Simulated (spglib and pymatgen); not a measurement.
**DyCr$_{2}$Si$_{2}$C in P4/mmm**

Space group P4/mmm (No. 123); a = 3.9788 Å, b = 3.9788 Å, c = 5.2352 Å, α = 90.00°, β = 90.00°, γ = 90.00°

```tsv
atom	site	symmetry	x	y	z
Dy	1b	4/mmm	0.0000	0.0000	0.5000
Cr	2f	mmm.	0.0000	0.5000	0.0000
Si	2h	4mm	0.5000	0.5000	0.2708
C	1a	4/mmm	0.0000	0.0000	0.0000
```

### Question
Generate every atomic position in the conventional cell.

### Answer
6 atoms, in fractional coordinates:

```
atom       x       y       z
----  ------  ------  ------
Dy    0.0000  0.0000  0.5000
Cr    0.0000  0.5000  0.0000
Cr    0.5000  0.0000  0.0000
Si    0.5000  0.5000  0.2708
Si    0.5000  0.5000  0.7292
C     0.0000  0.0000  0.0000
```

Coordinates from mp-1206533 of the Materials Project (computed, not measured). By spglib and pymatgen, symprec 0.01 Å.
